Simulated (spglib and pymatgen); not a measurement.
Space group Pnma (No. 62); a = 7.5910 Å, b = 6.9107 Å, c = 5.7286 Å, α = β = γ = 90.00°

| atom | site | symmetry | x | y | z |
|---|---|---|---|---|---|
| Pr | 4c | .m. | 0.0310 | 0.2500 | 0.6465 |
| Si | 4c | .m. | 0.3736 | 0.2500 | 0.3506 |
| Pd | 8d | 1 | 0.1732 | 0.0526 | 0.0923 |

In the conventional cell, repeated periodically, the Pr atom at (0.0310, 0.2500, 0.6465) of the first cell is removed; no atom relaxes.

Task: What space group results, and how do the sites split?

Result: Monoclinic, point group m (order 2, from 8), Pearson symbol mP15. Sites in one of the equivalent settings:

Space group Pm (No. 6); a = 5.729 Å, b = 6.911 Å, c = 7.591 Å, α = β = γ = 90.00°

| atom | site | symmetry | x | y | z |
|---|---|---|---|---|---|
| Pr | 1a | m | 0.6465 | 0.0000 | 0.0310 |
| Pr | 1b | m | 0.1465 | 0.5000 | 0.4690 |
| Pr | 1a | m | 0.8535 | 0.0000 | 0.5310 |
| Si | 1a | m | 0.3506 | 0.0000 | 0.3736 |
| Si | 1b | m | 0.6494 | 0.5000 | 0.6264 |
| Si | 1b | m | 0.8506 | 0.5000 | 0.1264 |
| Si | 1a | m | 0.1494 | 0.0000 | 0.8736 |
| Pd | 2c | 1 | 0.0923 | 0.1974 | 0.1732 |
| Pd | 2c | 1 | 0.9077 | 0.3026 | 0.8268 |
| Pd | 2c | 1 | 0.5923 | 0.3026 | 0.3268 |
| Pd | 2c | 1 | 0.4077 | 0.1974 | 0.6732 |

Coordinates from mp-1189045 of the Materials Project (computed, not measured). By spglib and pymatgen, symprec 0.01 Å.
